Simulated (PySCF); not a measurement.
Gas-phase reaction: 3 C₄H₁₀ (isobutane) ⇌ 4 C₃H₅ (allyl) + 5 H₂

Method: PySCF energies plus ideal-gas RRHO corrections (1 bar). Table values come from the NASA 1993 polynomials. S°(298 K) at PBE0/def2-TZVP differs from the NASA 1993 table for C₃H₅ (allyl) (-17 J/mol/K); whether the harmonic model or the table's entry is off was not settled. † marks an energy on the PBE0/def2-TZVP geometry and frequencies; other levels use their own. CCSD(T) freezes the core. 6-31G* has spherical d functions here. Open shells (unrestricted): C₃H₅ (allyl) (multiplicity 2); the rest are closed-shell singlets. B3LYP is the form with VWN-RPA correlation. CCSD(T) isn't extrapolated to the basis-set limit. The harmonic model lacks anharmonicity and excited electronic states, which grow with temperature; levels with a mode under 35 cm⁻¹ are left out. Internal rotation in C₄H₁₀ (isobutane) is treated as a harmonic vibration of one conformer, which makes the entropy rough. The table's entry may be an old estimate for C₃H₅ (allyl) (not checked at source). Warning, spin contamination: C₃H₅ (allyl) (CCSD(T)/def2-SVP†, HF/6-31G*, HF/def2-TZVP†).

log10 K (1 bar standard state):

```
T (K)  table  B3LYP/6-31G*  B3LYP/def2-TZVP†  CCSD(T)/def2-SVP†  HF/6-31G*  HF/def2-TZVP†
-----  -----  ------------  ----------------  -----------------  ---------  -------------
1000    -9.4          -9.7              -5.1              -14.5        1.8            4.2
1200     0.3          -0.4               3.4               -4.4        9.4           11.1
1400     7.2           6.2               9.4                2.7       14.8           16.0
1600    12.3          11.1              13.9                8.0       18.8           19.7
2500    25.0          23.2              24.8               21.1       28.7           28.5
```
Ten kJ in ΔG° is worth 0.52 decades in K at 1000 K and 0.21 at 2500 K.
